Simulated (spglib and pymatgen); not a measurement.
Total pair distribution g(r) of the ideal crystal, all pairs weighted alike, broadened by a Gaussian of σ = 0.08 Å:

```
r (Å) | g(r)
      2.5 |  0.00
      2.6 | # 0.06
      2.7 | ######## 0.85
      2.8 | ########################## 2.69
      2.9 | ####################### 2.35
      3.0 | ######################### 2.58
      3.1 | ############################## 3.08
      3.2 | ################### 1.94
      3.3 | ########################## 2.72
      3.4 | ########################## 2.65
      3.5 | ####### 0.77
      3.6 |  0.05
      3.7 |  0.00
      3.8 | # 0.10
      3.9 | ###### 0.64
      4.0 | ############# 1.30
      4.1 | ############ 1.21
      4.2 | #### 0.42
      4.3 | ### 0.30
      4.4 | ##### 0.48
      4.5 | ### 0.34
      4.6 | ## 0.17
      4.7 | ####### 0.75
      4.8 | ################ 1.66
      4.9 | ################# 1.69
      5.0 | ############### 1.55
      5.1 | ######### 0.88
      5.2 | ###### 0.61
      5.3 | ######## 0.79
      5.4 | ######### 0.89
      5.5 | ########## 1.03
      5.6 | ############ 1.21
      5.7 | ############### 1.53
      5.8 | ######## 0.77
      5.9 | ####### 0.68
      6.0 | ############### 1.58
```

Q: Which structure gives this pair distribution?
A) Sm2(InSn)3, Pmmm (No. 47), a = 4.7380 Å, b = 4.8136 Å, c = 9.0969 Å, α = β = γ = 90.00°
B) BaSn3Pt, I4mm (No. 107), a = b = 4.9337 Å, c = 11.2168 Å, α = β = γ = 90.00°
C) SmSnPt, P-62m (No. 189), a = b = 7.5542 Å, c = 4.0857 Å, α = β = 90.00°, γ = 120.00°

A: C, SmSnPt, P-62m (No. 189), a = b = 7.5542 Å, c = 4.0857 Å, α = β = 90.00°, γ = 120.00°

Other candidates: Sm2(InSn)3, DFT-relaxed, Materials Project mp-1219315; BaSn3Pt, DFT-relaxed, Materials Project mp-30433.

The structure is the DFT-relaxed one (GGA, GGA+U or r2SCAN) of Materials Project entry mp-21007. Analysis: spglib and pymatgen, 0.01 Å.
